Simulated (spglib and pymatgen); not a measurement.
Space group Fm-3m (No. 225); a = b = c = 11.566 Å, α = β = γ = 90.00°

```tsv
atom	site	symmetry	x	y	z
Zr	24e	4m.m	0.0000	0.0000	0.2075
Ni	32f	.3m	0.3812	0.3812	0.3812
Ni	32f	.3m	0.1694	0.1694	0.1694
Ge	24d	m.mm	0.0000	0.2500	0.2500
Ge	4b	m-3m	0.5000	0.5000	0.5000
```

### Question
Decompose the zone-centre vibrations into irreducible representations and say which are IR or Raman active.

### Answer
Point group m-3m, 29 atoms in the primitive cell, 87 modes. Γ = 3A1g + 3Eg + 3T1g + 5T2g + 3A2u + 3Eu + 10T1u + 5T2u. Acoustic: T1u. IR active: 9T1u. Raman active: 3A1g + 3Eg + 5T2g. Silent: 3T1g + 3A2u + 3Eu + 5T2u. (Labels as in phonopy's character tables, standard setting.)

### Question
Can this crystal be polar, piezoelectric or chiral, and how many independent tensor components has it?

### Answer
| Property | Value |
|---|---|
| Point group | m-3m |
| Centre of inversion | yes |
| Chiral (Sohncke) group | no |
| Spontaneous polarisation | forbidden |
| Dielectric tensor | 1 independent; non-zero ε11, ε22, ε33 |
| Piezoelectric tensor | all zero |
| Elastic tensor | 3 independent; non-zero C11, C12, C13, C22, C23, C33, C44, C55, C66 |

(Cartesian frame: a along x, b in the xy plane; Voigt indices.)

Coordinates from mp-672651 of the Materials Project (computed, not measured). By spglib and pymatgen, symprec 0.01 Å.
